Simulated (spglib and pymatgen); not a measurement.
## Ba$_{2}$CoSe$_{2}$(ClO$_{3}$)$_{2}$ structure problem

Space group Pnnm (No. 58); a = 6.836 Å, b = 12.603 Å, c = 5.304 Å, α = β = γ = 90.00°

```csv
atom,site,symmetry,x,y,z
Ba,4g,..m,0.2893,0.2682,0.0000
Co,2a,..2/m,0.0000,0.0000,0.0000
Se,4g,..m,0.2438,0.0663,0.5000
Cl,4g,..m,0.6672,0.1054,0.0000
O,4g,..m,0.1025,0.6703,0.0000
O,8h,1,0.0896,0.1034,0.2546
```

**Question.** Which lines does a powder of this crystal give with Ag Kα radiation (λ = 0.560885 Å)?

**Answer.** Simulated powder pattern, Ag Kα, λ = 0.560885 Å (kinematic, ideal powder, no thermal factors, no anomalous dispersion; the 30 strongest lines at most, above 1 %, up to 2θ = 30°):

```csv
2θ (°),d (Å),I/Imax (%),hkl
5.35,6.009,8.7,(110)
6.58,4.888,4.2,(011)
8.09,3.976,16,(111)
9.22,3.489,6.8,(121)
9.41,3.418,19,(200)
10.71,3.005,7.8,(220)
10.85,2.967,100,(131)
11.25,2.861,13,(140)
11.49,2.801,17,(211)
12.14,2.652,37,(002)+(230)
15.35,2.100,5.4,(060)
15.38,2.095,14,(202)
15.40,2.094,9.8,(301)
15.61,2.065,4.6,(311)
15.89,2.029,6.9,(042)+(250)
16.22,1.988,4.4,(222)
16.58,1.945,7.1,(142)
17.21,1.874,16,(331)
18.03,1.790,9.2,(260)
18.94,1.705,8.4,(071)
20.38,1.585,17,(133)
21.18,1.526,5.5,(271)
21.33,1.515,6.7,(342)
21.80,1.483,12,(262)
23.81,1.359,5.7,(432)+(510)
24.43,1.326,12,(333)+(004)
25.00,1.296,4.7,(521)+(380)
26.87,1.207,4.1,(471)+(1 10 1)
28.93,1.123,5.2,(1 10 2)+(472)
29.00,1.120,4.1,(561)+(0 11 1)
```

Structure: Materials Project mp-562762, relaxed with DFT. Worked out with spglib and pymatgen to 0.01 Å.
